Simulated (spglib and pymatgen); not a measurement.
This cell was written in a non-standard basis with a shifted origin.

```xyz
28
Lattice="6.0569 -1.5071 0.3315 2.4780 10.4358 2.1702 1.6659 8.9487 10.2484" Properties=species:S:1:pos:R:3 pbc="T T T"
Cs     3.5159    11.8470     5.7628
Cs     6.3780     9.7173     2.7124
Cs     5.1830     5.6514     6.0606
Cs     4.7210     3.0978     2.8921
Cs     2.5431     8.3581     7.6747
Cs     3.8987    14.4258    10.4928
Cs     2.6949     8.0307     3.4129
Cs     6.5386    11.7191     8.8786
O      5.4892     6.1906     2.9172
O      5.2350    14.1081     7.4490
O      7.1134     8.2995     5.6450
O      5.8901     8.8454     7.6630
O      2.0621     5.9661     5.5882
O      7.0196    14.1110    10.9651
O      6.3594     1.3218     0.9914
O      6.3247    16.4049    11.2746
O      3.1917    11.2318     8.8904
O      2.6477     2.2454     0.7883
O      8.6700    15.8213    11.4030
O      4.7682     8.8830     5.5167
O      6.4102    10.5782     6.0367
O      1.0056     0.5503     0.2683
O      8.9467    13.1845     7.6521
O      1.9267     4.9378     3.3878
S      1.7905     4.7102     4.8414
S      6.0446     9.1500     6.2254
S      3.0372    10.9271    10.3280
S      7.2913    15.3670    11.7120
```

Question: Find the space group, the conventional cell and the occupied Wyckoff positions.

Answer: Orthorhombic, point group mmm, Pearson symbol oP28; the primitive cell holds 28 atoms. Sites, in one of the equivalent choices of origin:

Space group Pnma (No. 62); a = 8.254 Å, b = 6.250 Å, c = 10.943 Å, α = β = γ = 90.00°

| atom | site | symmetry | x | y | z |
|---|---|---|---|---|---|
| Cs | 4c | .m. | 0.1747 | 0.2500 | 0.0908 |
| Cs | 4c | .m. | 0.0109 | 0.7500 | 0.3013 |
| S | 4c | .m. | 0.2418 | 0.2500 | 0.4165 |
| O | 4c | .m. | 0.0628 | 0.2500 | 0.4128 |
| O | 4c | .m. | 0.2003 | 0.7500 | 0.0451 |
| O | 8d | 1 | 0.3047 | 0.0564 | 0.3540 |

The structure is the DFT-relaxed one (GGA, GGA+U or r2SCAN) of Materials Project entry mp-505782. Worked out with spglib and pymatgen to 0.01 Å.
